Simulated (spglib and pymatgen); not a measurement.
**Ho$_{2}$GaCo$_{2}$ in Immm**

Space group Immm (No. 71); a = 4.084 Å, b = 5.312 Å, c = 8.242 Å, α = β = γ = 90.00°

| atom | site | symmetry | x | y | z |
|---|---|---|---|---|---|
| Ho | 4j | mm2 | 0.0000 | 0.5000 | 0.2058 |
| Ga | 2a | mmm | 0.0000 | 0.0000 | 0.0000 |
| Co | 4h | m2m | 0.0000 | 0.2142 | 0.5000 |

### Question
Generate every atomic position in the conventional cell.

### Answer
10 atoms, in fractional coordinates:

| atom | x | y | z |
|---|---|---|---|
| Ho | 0.0000 | 0.5000 | 0.2058 |
| Ho | 0.0000 | 0.5000 | 0.7942 |
| Ho | 0.5000 | 0.0000 | 0.2942 |
| Ho | 0.5000 | 0.0000 | 0.7058 |
| Ga | 0.0000 | 0.0000 | 0.0000 |
| Ga | 0.5000 | 0.5000 | 0.5000 |
| Co | 0.0000 | 0.2142 | 0.5000 |
| Co | 0.0000 | 0.7858 | 0.5000 |
| Co | 0.5000 | 0.2858 | 0.0000 |
| Co | 0.5000 | 0.7142 | 0.0000 |

Coordinates from mp-1206810 of the Materials Project (computed, not measured). Worked out with spglib and pymatgen to 0.01 Å.
